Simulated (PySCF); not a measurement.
Gas-phase reaction: 2 SiH₃Cl → 2 SiH₂Cl + H₂

Method: PySCF energies plus ideal-gas RRHO corrections (1 bar). † marks an energy on the PBE0/def2-TZVP geometry and frequencies; other levels use their own. MP2 and CCSD(T) freeze the core. Open shells (unrestricted): SiH₂Cl (multiplicity 2); the rest are closed-shell singlets. SiH₂Cl: computed as isolated molecules; such fragments, hydroxides, amides, oligomers or adducts are transient or little studied in the gas. MP2 isn't extrapolated to the basis-set limit. CCSD(T) isn't extrapolated to the basis-set limit.

```tsv
level	ΔH°(298 K), kJ
BLYP/def2-TZVP†	296
CCSD(T)/def2-TZVPP†	…
HF/def2-TZVP†	277
MP2/def2-SVP†	…
PBE/def2-TZVP†	…
PBE0/def2-QZVP†	311
PBE0/def2-TZVP	312
```

Q: Some entries are withheld; supply them.

A: 
- CCSD(T)/def2-TZVPP†, ΔH°(298 K), kJ: 331
- MP2/def2-SVP†, ΔH°(298 K), kJ: 327
- PBE/def2-TZVP†, ΔH°(298 K), kJ: 298
